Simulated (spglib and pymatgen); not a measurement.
**RbSnI$_{3}$ structure problem**

```cif
data_I12Rb4Sn4
_chemical_formula_sum 'Rb4 Sn4 I12'
_space_group_name_H-M_alt 'Pnma'
_space_group_IT_number 62
_space_group_name_Hall '-P 2ac 2n'
_cell_length_a 10.40655
_cell_length_b 4.75301
_cell_length_c 17.43905
_cell_angle_alpha 90.000
_cell_angle_beta 90.000
_cell_angle_gamma 90.000
loop_
_atom_site_label
_atom_site_type_symbol
_atom_site_symmetry_multiplicity
_atom_site_Wyckoff_symbol
_atom_site_fract_x
_atom_site_fract_y
_atom_site_fract_z
_atom_site_occupancy
Rb1 Rb 4 c 0.08450 0.25000 0.67207 1
Sn1 Sn 4 c 0.33750 0.25000 0.43940 1
I1 I 4 c 0.19872 0.25000 0.28854 1
I2 I 4 c 0.02465 0.75000 0.11731 1
I3 I 4 c 0.33872 0.25000 0.00461 1
```

Task: With the formal charges Rb +1, Sn +2, I -1, give the electrostatic site potentials and the Ewald energy per formula unit.

Result: Ewald energy -27.44 eV per RbSnI3 (-2648 kJ/mol). Potentials: Rb (4c) -7.69 V, Sn (4c) -12.39 V, I (4c at 0.199, 0.250, 0.289) 6.40 V, I (4c at 0.025, 0.750, 0.117) 8.52 V, I (4c at 0.339, 0.250, 0.005) 7.49 V (zero of potential: the cell average). This is the point-charge term alone, without repulsion, polarisation or covalency.

Coordinates from mp-29405 of the Materials Project (computed, not measured). (spglib and pymatgen; tolerance 0.01 Å.)
